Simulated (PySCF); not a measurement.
Gas-phase reaction: 5 AlHCl2 ⇌ AlH3 + 4 AlCl2 + 2 HCl

Computed with PySCF (xtb for GFN2) and rigid-rotor harmonic-oscillator thermochemistry at 1 bar. † marks an energy on the PBE0/def2-TZVP geometry and frequencies; other levels use their own. CCSD(T) freezes the core. 6-31G* has spherical d functions here. Open shells (unrestricted): AlCl2 (multiplicity 2); the rest are closed-shell singlets. GFN2 has no spin-polarisation term. AlHCl2, AlH3: computed as isolated molecules; such fragments, hydroxides, amides, oligomers or adducts are transient or little studied in the gas. CCSD(T) isn't extrapolated to the basis-set limit.

```json
[
 {"level": "CCSD(T)/def2-SVP†", "ΔH°(298 K), kJ": "844"},
 {"level": "CCSD(T)/def2-TZVPP†", "ΔH°(298 K), kJ": "…"},
 {"level": "GFN2-xTB", "ΔH°(298 K), kJ": "1059"},
 {"level": "HF/6-31G*", "ΔH°(298 K), kJ": "724"},
 {"level": "M06-2X/def2-TZVP†", "ΔH°(298 K), kJ": "…"},
 {"level": "PBE0/def2-QZVP†", "ΔH°(298 K), kJ": "782"},
 {"level": "PBE0/def2-SVP†", "ΔH°(298 K), kJ": "819"},
 {"level": "r2SCAN/def2-TZVP†", "ΔH°(298 K), kJ": "…"},
 {"level": "LDA/def2-TZVP†", "ΔH°(298 K), kJ": "…"},
 {"level": "ωB97X-V/def2-TZVP†", "ΔH°(298 K), kJ": "868"}
]
```

Q: Complete the blanks.

A: 
- CCSD(T)/def2-TZVPP†, ΔH°(298 K), kJ: 832
- M06-2X/def2-TZVP†, ΔH°(298 K), kJ: 800
- r2SCAN/def2-TZVP†, ΔH°(298 K), kJ: 797
- LDA/def2-TZVP†, ΔH°(298 K), kJ: 830
